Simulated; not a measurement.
Input:

Input for the program:
```yaml
crystal:
  periodic: [false, false, false]
  atoms:
    - {symbol: Na, position_ang: [-2.23456934, -0.77125233, 0.02929713]}
    - {symbol: Na, position_ang: [2.23433441, -0.77220909, -0.02077203]}
    - {symbol: Na, position_ang: [0.00023493, 1.54346142, -0.00852510]}
basis:
  gaussian:
    orbitals: def2-TZVP
hamiltonian:
  xc: b3lyp
  dispersion: d3bj
magnetization: {spin_polarized: true, initial_magnetization: 1}
phonons: {temperatures: {t_min: 298.15, t_max: 298.15, t_step: 100}}
```

**Question.** What final total energy does it print?

**Answer.** -486.91378 Eh (B3LYP-D3(BJ)/def2-TZVP). The basis has 96 functions.

It need not be the lowest isomer of its formula.
